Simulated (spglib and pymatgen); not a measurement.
# Y3MnB7 structure problem

Space group Cmcm (No. 63); a = 3.442 Å, b = 15.752 Å, c = 9.325 Å, α = 90.00°, β = 90.00°, γ = 90.00°

```csv
atom,site,symmetry,x,y,z
Y,8f,m..,0.0000,0.1041,0.5597
Y,4c,m2m,0.0000,0.2407,0.2500
Mn,4c,m2m,0.0000,0.0535,0.2500
B,8f,m..,0.0000,0.7273,0.0327
B,8f,m..,0.0000,0.6299,0.1531
B,8f,m..,0.0000,0.5216,0.0985
B,4c,m2m,0.0000,0.4598,0.2500
```

**Question.** List the strongest reflections for Mo Kα radiation (λ = 0.71073 Å).

**Answer.** Simulated powder pattern, Mo Kα, λ = 0.71073 Å (kinematic, ideal powder, no thermal factors, no anomalous dispersion; the 30 strongest lines at most, above 1 %, up to 2θ = 45°):

```csv
2θ (°),d (Å),I/Imax (%),hkl
10.16,4.012,15,(022)
12.13,3.363,70,(110)
12.90,3.163,14,(111)
13.57,3.009,78,(042)
14.12,2.891,66,(023)
14.85,2.751,37,(131)
15.56,2.625,40,(060)
16.17,2.527,18,(061)
16.75,2.440,14,(043)
17.54,2.331,12,(004)
17.59,2.324,32,(150)
17.91,2.283,100,(113)
18.13,2.255,50,(151)
19.37,2.112,21,(133)
19.67,2.080,42,(152)
22.01,1.861,22,(153)
23.83,1.721,31,(200)
24.67,1.663,12,(083)
25.49,1.611,28,(173)
26.24,1.565,22,(135)
26.43,1.554,11,(006)
27.03,1.520,14,(065)
27.52,1.494,23,(242)
27.55,1.492,20,(0 10 2)
27.81,1.479,20,(223)
28.28,1.455,12,(155)
28.59,1.439,14,(260)
32.45,1.272,11,(1 11 2)
36.34,1.139,11,(265)
36.74,1.127,16,(2 10 2)
```

The structure is the DFT-relaxed one (GGA, GGA+U or r2SCAN) of Materials Project entry mp-1192224. Worked out with spglib and pymatgen to 0.01 Å.
